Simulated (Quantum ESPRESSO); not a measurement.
Field gradients of Cs2TlBiF6 from the PAW reconstruction of the field gradient on a scalar-relativistic PBE ground state (a modified build of Quantum ESPRESSO, JTH datasets), 22.5 Ha, k-mesh 4×4×4 through Γ:

```yaml
crystal:
  lattice:
    - [0.00000, 4.88526, 4.88526]
    - [4.88526, 0.00000, 4.88526]
    - [4.88526, 4.88526, 0.00000]
  atoms:
    - { symbol: Cs, position: [0.75000, 0.75000, 0.75000] }
    - { symbol: Cs, position: [0.25000, 0.25000, 0.25000] }
    - { symbol: Tl, position: [0.50000, 0.50000, 0.50000] }
    - { symbol: Bi, position: [0.00000, 0.00000, 0.00000] }
    - { symbol: F, position: [0.76949, 0.23051, 0.23051] }
    - { symbol: F, position: [0.23051, 0.76949, 0.76949] }
    - { symbol: F, position: [0.23051, 0.76949, 0.23051] }
    - { symbol: F, position: [0.76949, 0.23051, 0.76949] }
    - { symbol: F, position: [0.23051, 0.23051, 0.76949] }
    - { symbol: F, position: [0.76949, 0.76949, 0.23051] }
```
Geometry: a computed entry of the Materials Project; it was not checked against measured cells. It is Cs2TlBiF6 in Fm-3m; whether this form has been observed was not checked. Stability against distortions was not tested. Forces on the atoms reach 0.12 eV/Å at this level.

Vzz is the sum of three terms, each taken along its main axis: the smooth valence density, the ions (nucleus and frozen core) with the augmentation charges of all other spheres, and the all-electron minus smooth density in the atom's own sphere. The split hangs on the datasets.  Cores are frozen. Against all-electron runs on small test molecules, this scheme's |Vzz| missed by −6 to +4 % (−29 % in KF) on F.

```
site                         smooth valence density  ions and other spheres  own sphere  Vzz (a.u.)
---------------------------  ----------------------  ----------------------  ----------  ----------
F (atoms 5, 6, 7, 8, 9, 10)                  -0.122                   0.223         ___         ___
```

Q: Complete the blanks.

A: 
- F (atoms 5, 6, 7, 8, 9, 10), own sphere: 0.400
- F (atoms 5, 6, 7, 8, 9, 10), Vzz (a.u.): 0.501
